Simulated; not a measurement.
The structure below was handed to an optimiser as a first guess. [Zr(OH)4]+, ligands placed rigidly round Zr1: square planar.

```xyz
9

Zr     0.0234    -0.0216     0.0410
O      1.9152    -0.0216     0.0410
H      2.4359     0.7367     0.3427
O      0.0234     1.8635     0.0410
H     -0.2108     2.3476    -0.7592
O     -1.8678    -0.0216     0.0410
H     -2.3148    -0.5393    -0.6449
O      0.0234    -1.9134     0.0410
H     -0.0279    -2.4306     0.8563
```
Charge +1, spin multiplicity 2.

The numbers are results of PBE0/def2-TZVP with def2 ECPs, unrestricted, not measurements.

After 24 energy evaluations the energy has fallen by 3.72 eV and the intended bonds are there, in a shape that is four-coordinate with largest angles of 119° and 118°. The end point (C2): minimum.

Final distances Zr1–O2 1.876 Å, Zr1–O4 1.876 Å, Zr1–O6 2.037 Å, Zr1–O8 2.037 Å; angles at Zr1 68, 113, 113, 117, 118, 119°.

At the end point <S²> = 0.77. Spin–orbit coupling is left out, which matters for heavy atoms. The multiplicity was held at 2; other spin states were not compared, and one may lie lower. Bonds are judged by distance (1.2 times the sum of covalent radii, 1.32 for bridging hydrogen, 1.5 where pieces are held stiffly; atoms across a flat four-ring of two O, N, S or halogen bridges, and doubly bridged s-block atoms, are not joined).
